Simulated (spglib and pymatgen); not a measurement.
Simulated powder pattern, Cu Kα1, λ = 1.54056 Å (kinematic, ideal powder, no thermal factors, no anomalous dispersion; the 14 strongest lines at most, above 1 %, up to 2θ = 90°):

```csv
2θ (°),I/Imax (%)
30.56,30
32.48,79
34.67,100
43.76,55
46.45,45
55.54,34
59.12,9.8
63.61,17
65.72,31
73.26,7.3
74.52,20
82.33,8.3
84.04,14
89.41,9.1
```

Task: Pick the candidate that matches the pattern.
(A) Sm(MnGe)2, I4/mmm (No. 139), a = b = 4.1339 Å, c = 11.0814 Å, α = β = γ = 90.00°
(B) Sm(FeGe)2, I4/mmm (No. 139), a = b = 3.9692 Å, c = 10.9044 Å, α = β = γ = 90.00°
(C) SmMnSi, P4/nmm, origin choice 1 (No. 129), a = b = 3.9720 Å, c = 7.3329 Å, α = β = γ = 90.00°
(D) Sm(GePd)2, I4/mmm (No. 139), a = b = 4.2944 Å, c = 10.0911 Å, α = β = γ = 90.00°

Result: A, Sm(MnGe)2, I4/mmm (No. 139), a = b = 4.1339 Å, c = 11.0814 Å, α = β = γ = 90.00°

Other candidates: Sm(FeGe)2, DFT-relaxed, Materials Project mp-22349; Sm(GePd)2, DFT-relaxed, Materials Project mp-31491; SmMnSi, DFT-relaxed, Materials Project mp-1019102.

The structure is the DFT-relaxed one (GGA, GGA+U or r2SCAN) of Materials Project entry mp-20646. By spglib and pymatgen, symprec 0.01 Å.
